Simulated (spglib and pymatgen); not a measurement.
Space group I-4c2 (No. 120); a = b = 7.935 Å, c = 10.661 Å, α = β = γ = 90.00°

```json
[
 {"atom": "Be", "site": "4b", "symmetry": "-4..", "x": "0.0000", "y": "0.0000", "z": "0.0000"},
 {"atom": "H", "site": "16i", "symmetry": "1", "x": "0.2189", "y": "0.1271", "z": "0.1136"},
 {"atom": "H", "site": "16i", "symmetry": "1", "x": "0.0409", "y": "0.2322", "z": "0.1173"},
 {"atom": "S", "site": "4c", "symmetry": "-4..", "x": "0.0000", "y": "0.5000", "z": "0.2500"},
 {"atom": "O", "site": "16i", "symmetry": "1", "x": "0.1049", "y": "0.1386", "z": "0.0778"},
 {"atom": "O", "site": "16i", "symmetry": "1", "x": "0.4146", "y": "0.1272", "z": "0.1719"}
]
```

Q: List the spots of the zero-order Laue zone for the beam along [011].

A: one of each Friedel pair, out to 0.68 1/Å (kinematic intensities, thin crystal, no double diffraction; above 0.5 % of the strongest):

```
hkl     g (1/Å)  d (Å)  I (%)
------  -------  -----  -----
200       0.252  3.967    100
2 1 -1    0.297  3.367     20
2 -1 1    0.297  3.367     20
0 2 -2    0.314  3.183     37
2 2 -2    0.403  2.483    8.1
2 -2 2    0.403  2.483    8.1
400       0.504  1.984     43
4 1 -1    0.528  1.894    3.5
4 -1 1    0.528  1.894    3.5
2 3 -3    0.534  1.871     42
2 -3 3    0.534  1.871     42
4 2 -2    0.594  1.684    2.1
4 -2 2    0.594  1.684    2.1
0 4 -4    0.628  1.591     42
2 4 -4    0.677  1.477    9.3
2 -4 4    0.677  1.477    9.3
```

Structure: Materials Project mp-23996, relaxed with DFT. By spglib and pymatgen, symprec 0.01 Å.
